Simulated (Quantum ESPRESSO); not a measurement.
**Worked example: self-consistent single point of MgTe (P6_3mc, 4 atoms in the cell) in Quantum ESPRESSO**

Level of theory: PBE, GBRV 1.5 ultrasoft (PBE) pseudopotentials (plane waves; Quantum ESPRESSO 7.5).

Input:

```fortran
&CONTROL
  calculation = 'scf',
  prefix = 'scf',
  outdir = './work',
  pseudo_dir = './',
  tprnfor = .true.,
  tstress = .true.,
/
&SYSTEM
  ibrav = 0,
  nat = 4,
  ntyp = 2,
  ecutwfc = 40,
  ecutrho = 200,
  occupations = 'fixed',
  nbnd = 24,
/
&ELECTRONS
  conv_thr = 1.0d-10,
  mixing_beta = 0.4,
/
ATOMIC_SPECIES
Mg    24.3050  mg_pbe_v1.4.uspp.F.UPF
Te   127.6000  te_pbe_v1.uspp.F.UPF
ATOMIC_POSITIONS {crystal}
Mg    0.3333333333    0.6666666667    0.9959900000
Mg    0.6666666667    0.3333333333    0.4959900000
Te    0.3333333333    0.6666666667    0.3740100000
Te    0.6666666667    0.3333333333    0.8740100000
K_POINTS {automatic}
4 4 3  0 0 0
CELL_PARAMETERS {angstrom}
   4.6985287261     0.0000000000     0.0000000000
  -2.3492643631     4.0690452372     0.0000000000
   0.0000000000     0.0000000000     7.6133420000
```

Output (repeated stretches shortened):

```
     Message from routine setup:
     using ibrav=0 with symmetry is DISCOURAGED, use correct ibrav instead
     G-vector sticks info
     --------------------
     sticks:   dense  smooth     PW     G-vecs:    dense   smooth      PW
     Sum        1069     859    253                46781    33567    5191

     bravais-lattice index     =            0
     lattice parameter (alat)  =       8.8789  a.u.
     unit-cell volume          =     982.2597 (a.u.)^3
     number of atoms/cell      =            4
     number of atomic types    =            2
     number of electrons       =        32.00
     number of Kohn-Sham states=           24
     kinetic-energy cutoff     =      40.0000  Ry
     charge density cutoff     =     200.0000  Ry
     scf convergence threshold =      1.0E-10
     mixing beta               =       0.4000
     number of iterations used =            8  plain     mixing
     Exchange-correlation= SLA  PW   PBE  PBE
                           (   1   4   3   4   0   0   0)

     crystal axes: (cart. coord. in units of alat)
               a(1) = (   1.000000   0.000000   0.000000 )
               a(2) = (  -0.500000   0.866025   0.000000 )
               a(3) = (   0.000000   0.000000   1.620367 )

     reciprocal axes: (cart. coord. in units 2 pi/alat)
               b(1) = (  1.000000  0.577350 -0.000000 )
               b(2) = (  0.000000  1.154701  0.000000 )
               b(3) = (  0.000000 -0.000000  0.617144 )

     ./mg_pbe_v1.4.uspp.F.UPF
     Pseudo is Ultrasoft, Zval = 10.0
     Using radial grid of  821 points,  7 beta functions with:
     Q(r) pseudized with  8 coefficients,  rinner =    1.200   1.200   1.200
                                                       1.200   1.200

     ./te_pbe_v1.uspp.F.UPF
     Pseudo is Ultrasoft + core correction, Zval =  6.0
     Using radial grid of  891 points,  5 beta functions with:
     Q(r) pseudized with  6 coefficients,  rinner =    1.800   1.800   1.800
                                                       1.800   1.800

     atomic species   valence    mass     pseudopotential
     Mg               10.00    24.30500     Mg( 1.00)
     Te                6.00   127.60000     Te( 1.00)

     12 Sym. Ops. (no inversion) found ( 6 have fractional translation)

   Cartesian axes

     site n.     atom                  positions (alat units)
         1        Mg     tau(   1) = (  -0.0000000   0.5773503   1.6138696  )
         2        Mg     tau(   2) = (   0.5000000   0.2886751   0.8036859  )
         3        Te     tau(   3) = (  -0.0000000   0.5773503   0.6060335  )
         4        Te     tau(   4) = (   0.5000000   0.2886751   1.4162172  )

     number of k points=     8
                       cart. coord. in units 2pi/alat
        k(    1) = (   0.0000000   0.0000000   0.0000000), wk =   0.0416667
        k(    2) = (   0.0000000   0.0000000   0.2057147), wk =   0.0833333
        k(    3) = (   0.0000000   0.2886751   0.0000000), wk =   0.2500000
   [... 5 lines left out ...]

     Dense  grid:    46781 G-vectors     FFT dimensions: (  40,  40,  72)

     Smooth grid:    33567 G-vectors     FFT dimensions: (  36,  36,  60)

     Initial potential from superposition of free atoms

     starting charge      31.3991, renormalised to      32.0000

     Self-consistent Calculation

     iteration #  1     ecut=    40.00 Ry     beta= 0.40
     Davidson diagonalization with overlap
     ethr =  1.00E-02,  avg # of iterations =  7.8

     Threshold (ethr) on eigenvalues was too large:
     Diagonalizing with lowered threshold

     Davidson diagonalization with overlap
     ethr =  8.76E-04,  avg # of iterations =  3.2

     total energy              =    -303.88224613 Ry
     estimated scf accuracy    <       0.27882063 Ry

     iteration #  2     ecut=    40.00 Ry     beta= 0.40
     Davidson diagonalization with overlap
     ethr =  8.71E-04,  avg # of iterations =  1.5

     total energy              =    -303.89558612 Ry
     estimated scf accuracy    <       0.03245279 Ry

     iteration #  3     ecut=    40.00 Ry     beta= 0.40
     Davidson diagonalization with overlap
     ethr =  1.01E-04,  avg # of iterations =  2.5

     total energy              =    -303.89968749 Ry
     estimated scf accuracy    <       0.00368372 Ry

   [... 6 blocks of this kind left out ...]

     iteration # 10     ecut=    40.00 Ry     beta= 0.40
     Davidson diagonalization with overlap
     ethr =  8.10E-12,  avg # of iterations =  2.0

     total energy              =    -303.89991201 Ry
     estimated scf accuracy    <          2.0E-10 Ry

     iteration # 11     ecut=    40.00 Ry     beta= 0.40
     Davidson diagonalization with overlap
     ethr =  6.40E-13,  avg # of iterations =  2.1

     End of self-consistent calculation

          k = 0.0000 0.0000 0.0000 (  4175 PWs)   bands (ev):

   -72.9844 -72.9844 -39.7509 -39.7506 -39.7488 -39.7488 -39.7487 -39.7487
    -7.6645  -7.1590  -0.6513   1.8432   1.8432   2.2842   2.2842   2.3250
     4.4363   5.0640   7.4464   7.4464   7.8207   8.3668   8.3668   9.4425

          k = 0.0000 0.0000 0.2057 (  4181 PWs)   bands (ev):

   -72.9844 -72.9844 -39.7508 -39.7507 -39.7488 -39.7488 -39.7487 -39.7487
    -7.5513  -7.3002  -0.1259   1.1943   1.9450   1.9450   2.1649   2.1649
     5.3025   5.3615   7.5286   7.5286   7.5755   7.9586   7.9586   8.8846

   [... 6 blocks of this kind left out ...]

     highest occupied, lowest unoccupied level (ev):     2.3250    4.4363

!    total energy              =    -303.89991201 Ry
     estimated scf accuracy    <          1.9E-11 Ry

     The total energy is the sum of the following terms:
     one-electron contribution =    -249.74290696 Ry
     hartree contribution      =     123.28082987 Ry
     xc contribution           =     -62.66104513 Ry
     ewald contribution        =    -114.77678979 Ry

     convergence has been achieved in  11 iterations

     Forces acting on atoms (cartesian axes, Ry/au):

     atom    1 type  1   force =     0.00000000    0.00000000    0.00087556
     atom    2 type  1   force =     0.00000000    0.00000000    0.00087556
     atom    3 type  2   force =     0.00000000   -0.00000000   -0.00087556
     atom    4 type  2   force =     0.00000000   -0.00000000   -0.00087556

     Total force =     0.001751     Total SCF correction =     0.000006

          total   stress  (Ry/bohr**3)                   (kbar)     P=      -15.77
  -0.00010525  -0.00000000   0.00000000          -15.48       -0.00        0.00
  -0.00000000  -0.00010525   0.00000000           -0.00      -15.48        0.00
   0.00000000   0.00000000  -0.00011109            0.00        0.00      -16.34

   JOB DONE.
```

The run converged in 11 iterations.

The starting cell comes from a database of computed structures (which also holds hypothetical and non-ambient phases and stackings), without a prior relaxation at this level. Its lattice was rescaled by a random factor within 2.5 % of one. Spin-orbit coupling is off.

Cost on one core of a shared machine: roughly 30 s.
